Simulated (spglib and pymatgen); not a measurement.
## DyMnO3: one structure

A powder of DyMnO$_{3}$ is hexagonal.

Simulated powder pattern, Cu Kα, λ = 1.54184 Å (kinematic, ideal powder, no thermal factors, no anomalous dispersion; the 18 strongest lines at most, above 1 %, up to 2θ = 90°):

```csv
2θ (°),I/Imax (%)
15.51,36
22.85,8.8
29.11,48
30.16,21
31.31,27
33.14,100
35.68,7.9
43.27,34
50.93,9.0
51.60,37
54.21,10
56.90,17
60.34,6.6
61.60,24
62.71,17
67.81,7.3
69.56,7.9
85.43,15
```

Q: What lattice and cell parameters give these lines?

A: Centring P, a = b = 6.1361 Å, c = 11.4285 Å, α = β = 90.00°, γ = 120.00°. Lines: 15.51° (0002), 22.85° (1 0 -1 2), 29.11° (1 1 -2 0), 30.16° (1 1 -2 1), 31.31° (0004), 33.14° (1 1 -2 2), 35.68° (1 0 -1 4), 43.27° (1 1 -2 4), 50.93° (1 0 -1 6), 51.60° (3 0 -3 0), 54.21° (3 0 -3 2), 56.90° (1 1 -2 6), 60.34° (2 2 -4 0), 61.60° (3 0 -3 4), 62.71° (2 2 -4 2), 67.81° (2 1 -3 6), 69.56° (2 2 -4 4), 85.43° (4 1 -5 2). The structure behind the pattern has space group P6₃cm (No. 185); the lines alone need not fix it.

The structure is the DFT-relaxed one (GGA, GGA+U or r2SCAN) of Materials Project entry mp-542479. Worked out with spglib and pymatgen to 0.01 Å.
